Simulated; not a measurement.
# GeS2 in P-3m1

Space group P-3m1 (No. 164); a = b = 3.4460 Å, c = 6.9805 Å, α = β = 90.00°, γ = 120.00°

```tsv
atom	site	symmetry	x	y	z
Ge	1a	-3m.	0.0000	0.0000	0.0000
S	2d	3m.	0.3333	0.6667	0.2000
```

List all atoms of the conventional cell.

3 atoms, in fractional coordinates:

| atom | x | y | z |
|---|---|---|---|
| Ge | 0.0000 | 0.0000 | 0.0000 |
| S | 0.3333 | 0.6667 | 0.2000 |
| S | 0.6667 | 0.3333 | 0.8000 |

The structure was relaxed: PBE, not spin-polarised, no dispersion term. The cell is a decorated prototype, which may or may not be a known phase. Analysis: spglib and pymatgen, 0.01 Å.
